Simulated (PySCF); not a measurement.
Gas-phase reaction: C2F6 = 3 F2 + 2 C

Energies from PySCF (xtb for GFN2), thermal terms from the rigid-rotor harmonic-oscillator model, ideal gas at 1 bar. † marks an energy on the PBE0/def2-TZVP geometry and frequencies; other levels use their own. MP2 and CCSD(T) freeze the core. 6-31G* has spherical d functions here. Open shells (unrestricted): C (multiplicity 3, electronic degeneracy 9); the rest are closed-shell singlets. GFN2 has no spin-polarisation term. Spin-orbit splitting is ignored; it lowers the true energy and changes the entropy of C. B3LYP is the form with VWN-RPA correlation. MP2 isn't extrapolated to the basis-set limit; its ΔH°(298 K) is 2880.3 kJ in def2-SVP and 2864.1 kJ in def2-TZVPP. CCSD(T) isn't extrapolated to the basis-set limit. The harmonic model lacks anharmonicity and excited electronic states, which grow with temperature; levels with a mode under 35 cm⁻¹ are left out. Internal rotation in C2F6 is treated as a harmonic vibration of one conformer, which makes the entropy rough.

```json
[
 {"level": "B3LYP/6-31G*", "ΔE electronic, kJ": "2816", "ΔH°(298 K), kJ": "2776", "ΔS°(298 K), J/K": "588", "ΔG°(1000 K), kJ": "2184"},
 {"level": "B3LYP/def2-TZVP†", "ΔE electronic, kJ": "2778", "ΔH°(298 K), kJ": "2738", "ΔS°(298 K), J/K": "591", "ΔG°(1000 K), kJ": "2143"},
 {"level": "CCSD(T)/def2-SVP†", "ΔE electronic, kJ": "2797", "ΔH°(298 K), kJ": "2758", "ΔS°(298 K), J/K": "591", "ΔG°(1000 K), kJ": "2163"},
 {"level": "GFN2-xTB", "ΔE electronic, kJ": "2937", "ΔH°(298 K), kJ": "2899", "ΔS°(298 K), J/K": "580", "ΔG°(1000 K), kJ": "2315"},
 {"level": "MP2/def2-SVP†", "ΔE electronic, kJ": "2920", "ΔH°(298 K), kJ": "2880", "ΔS°(298 K), J/K": "591", "ΔG°(1000 K), kJ": "2286"},
 {"level": "PBE/def2-SVP", "ΔE electronic, kJ": "2932", "ΔH°(298 K), kJ": "2893", "ΔS°(298 K), J/K": "587", "ΔG°(1000 K), kJ": "2302"},
 {"level": "r2SCAN/def2-TZVP†", "ΔE electronic, kJ": "2858", "ΔH°(298 K), kJ": "2818", "ΔS°(298 K), J/K": "591", "ΔG°(1000 K), kJ": "2224"},
 {"level": "LDA/def2-TZVP†", "ΔE electronic, kJ": "3171", "ΔH°(298 K), kJ": "3132", "ΔS°(298 K), J/K": "591", "ΔG°(1000 K), kJ": "2537"},
 {"level": "ωB97M-V/def2-TZVP†", "ΔE electronic, kJ": "2853", "ΔH°(298 K), kJ": "2813", "ΔS°(298 K), J/K": "591", "ΔG°(1000 K), kJ": "2218"}
]
```
ΔH° is lowest at B3LYP/def2-TZVP† and highest at LDA/def2-TZVP†. No reference value is set beside these.
